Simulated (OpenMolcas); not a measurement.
System: Co(F)(k2OAc), isolated, at a loosely converged GFN2-xTB geometry, the same for all spins.

```xyz
9

Co     0.0000     0.0000     0.0000
F     -0.6439     1.4756    -0.3704
C      1.4255    -3.4226     1.0301
C      0.8631    -2.0902     0.6546
O      0.1237    -1.4435     1.4436
O      1.1029    -1.5784    -0.4780
H      2.3538    -3.5967     0.4932
H      1.5780    -3.4695     2.1049
H      0.7083    -4.1897     0.7472
```

Parameters from SA-CASSCF(7,5) on the 3d orbitals, ANO-RCC-VDZP on Co, F, O and ANO-RCC-VDZ on C, H, scalar-relativistic DKH2, RICD integrals (OpenMolcas):

```yaml
B (Racah): 1165 cm⁻¹
C (Racah): 4376 cm⁻¹
one_electron_ligand_field_levels: 0, 240, 3800, 7860, 10130 cm⁻¹
```

The parameters are least-squares fits to the active-space integrals of the highest spin's orbitals (rms remainder 802 cm⁻¹), not to the state energies.

### Question
List the lowest spin-free CASSCF states.

### Answer
| state | orbital degeneracy | energy (cm⁻¹) |
|---|---|---|
| quartet (non-degenerate) | 1 | 0.0 |
| quartet (non-degenerate) | 1 | 122 |
| quartet (non-degenerate) | 1 | 1780 |
| quartet (non-degenerate) | 1 | 2060 |
| quartet (non-degenerate) | 1 | 3740 |
| quartet (non-degenerate) | 1 | 5290 |
| quartet (non-degenerate) | 1 | 5620 |
| doublet (non-degenerate) | 1 | 16440 |
| doublet (non-degenerate) | 1 | 17390 |

Ligand-to-metal charge-transfer configurations lie outside the minimal active space. All energies are vertical, at one fixed geometry that need not be a minimum. CASSCF on this space leaves out dynamic correlation. The species was generated by rule and need not be a known compound.
